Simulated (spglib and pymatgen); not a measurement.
The cell below is in an arbitrary setting: basis, origin, orientation and order of atoms are not standard.

```yaml
crystal:
  lattice:
    - [4.40345, 7.62700, 0.00000]
    - [-4.40345, 7.62700, -8.44428]
    - [-4.40345, 7.62700, 0.00000]
  atoms:
    - { symbol: Co, position: [0.88698, 0.07552, 0.86418] }
    - { symbol: Co, position: [0.22032, 0.57552, 0.69751] }
    - { symbol: Mo, position: [0.33270, 0.57552, 0.14132] }
    - { symbol: Mo, position: [0.77460, 0.07552, 0.42037] }
    - { symbol: Mo, position: [0.66412, 0.57552, 0.14132] }
    - { symbol: Mo, position: [0.55365, 0.82552, 0.78085] }
    - { symbol: Mo, position: [0.44318, 0.07552, 0.75179] }
    - { symbol: Mo, position: [0.66412, 0.57552, 0.80990] }
    - { symbol: Mo, position: [0.44318, 0.07552, 0.42037] }
    - { symbol: Mo, position: [0.55365, 0.32552, 0.28085] }
    - { symbol: Zr, position: [0.09611, 0.07552, 0.44592] }
    - { symbol: Zr, position: [0.35270, 0.38330, 0.62496] }
    - { symbol: Zr, position: [0.75460, 0.26774, 0.93673] }
    - { symbol: Zr, position: [0.35270, 0.76774, 0.63768] }
    - { symbol: Zr, position: [0.35270, 0.38330, 0.02212] }
    - { symbol: Zr, position: [0.01119, 0.57552, 0.11577] }
    - { symbol: Zr, position: [0.63857, 0.57552, 0.48838] }
    - { symbol: Zr, position: [0.46873, 0.07552, 0.07331] }
    - { symbol: Zr, position: [0.95554, 0.38330, 0.02212] }
    - { symbol: Zr, position: [0.01119, 0.57552, 0.48838] }
    - { symbol: Zr, position: [0.15176, 0.26774, 0.53957] }
    - { symbol: Zr, position: [0.35270, 0.76774, 0.24052] }
    - { symbol: Zr, position: [0.75460, 0.88330, 0.92401] }
    - { symbol: Zr, position: [0.95554, 0.76774, 0.63768] }
    - { symbol: Zr, position: [0.09611, 0.07552, 0.07331] }
    - { symbol: Zr, position: [0.75460, 0.26774, 0.53957] }
    - { symbol: Zr, position: [0.15176, 0.88330, 0.92401] }
    - { symbol: Zr, position: [0.75460, 0.88330, 0.32117] }
```

What is the symmetry of this crystal? Give space group, standard cell and sites.

Hexagonal, point group 6/mmm, Pearson symbol hP28; the primitive cell holds 28 atoms. Sites, in one of the equivalent choices of origin:

Space group P6₃/mmc (No. 194); a = b = 8.807 Å, c = 8.444 Å, α = β = 90.00°, γ = 120.00°

```csv
atom,site,symmetry,x,y,z
Zr,6h,mm2,0.5425,0.0849,0.2500
Zr,12k,.m.,0.2009,0.4019,0.0578
Co,2c,-6m2,0.3333,0.6667,0.2500
Mo,2a,-3m.,0.0000,0.0000,0.0000
Mo,6h,mm2,0.2209,0.1105,0.2500
```

The structure is the DFT-relaxed one (GGA, GGA+U or r2SCAN) of Materials Project entry mp-1005986. Worked out with spglib and pymatgen to 0.01 Å.
